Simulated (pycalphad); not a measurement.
Computed with pycalphad from the COST 507 light-alloy database (1999), at 1 atm. These are 1990s assessments: newer ones move some temperatures and phases. Kinetics are ignored, which matters at the lower temperatures.

Molar enthalpy of Al-1.009Fe (wt.%) in equilibrium (SER reference):

```json
[
 {"T (K)": "1850", "H (kJ/mol)": "57.54", "phases": "LIQUID"},
 {"T (K)": "1775", "H (kJ/mol)": "55.16", "phases": "LIQUID"},
 {"T (K)": "1700", "H (kJ/mol)": "52.77", "phases": "LIQUID"},
 {"T (K)": "1625", "H (kJ/mol)": "50.39", "phases": "LIQUID"},
 {"T (K)": "1550", "H (kJ/mol)": "48.00", "phases": "LIQUID"},
 {"T (K)": "1475", "H (kJ/mol)": "45.62", "phases": "LIQUID"},
 {"T (K)": "1400", "H (kJ/mol)": "43.23", "phases": "LIQUID"},
 {"T (K)": "1325", "H (kJ/mol)": "40.85", "phases": "LIQUID"},
 {"T (K)": "1250", "H (kJ/mol)": "38.47", "phases": "LIQUID"},
 {"T (K)": "1175", "H (kJ/mol)": "36.09", "phases": "LIQUID"},
 {"T (K)": "1100", "H (kJ/mol)": "33.70", "phases": "LIQUID"},
 {"T (K)": "1025", "H (kJ/mol)": "31.32", "phases": "LIQUID"},
 {"T (K)": "975", "H (kJ/mol)": "29.73", "phases": "LIQUID"},
 {"T (K)": "950", "H (kJ/mol)": "28.94", "phases": "LIQUID"},
 {"T (K)": "925", "H (kJ/mol)": "17.27", "phases": "FCC_A1 + AL13FE4"},
 {"T (K)": "900", "H (kJ/mol)": "16.43", "phases": "FCC_A1 + AL13FE4"},
 {"T (K)": "875", "H (kJ/mol)": "15.61", "phases": "FCC_A1 + AL13FE4"},
 {"T (K)": "800", "H (kJ/mol)": "13.23", "phases": "FCC_A1 + AL13FE4"},
 {"T (K)": "725", "H (kJ/mol)": "10.96", "phases": "FCC_A1 + AL13FE4"},
 {"T (K)": "650", "H (kJ/mol)": "8.78", "phases": "FCC_A1 + AL13FE4"},
 {"T (K)": "575", "H (kJ/mol)": "6.66", "phases": "FCC_A1 + AL13FE4"},
 {"T (K)": "500", "H (kJ/mol)": "4.60", "phases": "FCC_A1 + AL13FE4"}
]
```

Cooling from 950 K to 925 K, across the freezing range, releases 11.7 kJ/mol, or 430 J/g. The slope is 32 J/(mol K) in the liquid and 34 J/(mol K) just below the solidus, where it includes any heat of precipitation. Liquidus 930 K, solidus 927 K. Changes were sought between steps of 25 K, so a narrower field can be missed.

Database names, with the compositions (at.%) that they take in these runs: AL13FE4: Al 76 Fe 24. FCC_A1 is fcc.
